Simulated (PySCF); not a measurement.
Gas-phase reaction: 2 GeH2F2 = GeH3F + H + GeF3

Computed with PySCF and rigid-rotor harmonic-oscillator thermochemistry at 1 bar. † marks an energy on the PBE0/def2-TZVP geometry and frequencies; other levels use their own. CCSD(T) freezes the core. 6-31G* has spherical d functions here. Open shells (unrestricted): H (multiplicity 2), GeF3 (multiplicity 2); the rest are closed-shell singlets. Ge: all electrons, no relativistic terms. GeH2F2, GeF3: computed as isolated molecules; such fragments, hydroxides, amides, oligomers or adducts are transient or little studied in the gas. CCSD(T) isn't extrapolated to the basis-set limit.

CCSD(T)/def2-TZVPP† gives ΔH°(298 K) = 370 kJ.

**Question.** What do HF/def2-TZVP†, HF/6-31G*, BLYP/def2-TZVP† give?

**Answer.** HF/def2-TZVP†: 294 kJ; HF/6-31G*: 291 kJ; BLYP/def2-TZVP†: 338 kJ. For scale, ΔH°(298 K) is 370 kJ at this level, 360 kJ at ωB97M-V/def2-TZVP†, and runs from 291 to 378 kJ over the 20 levels computed.
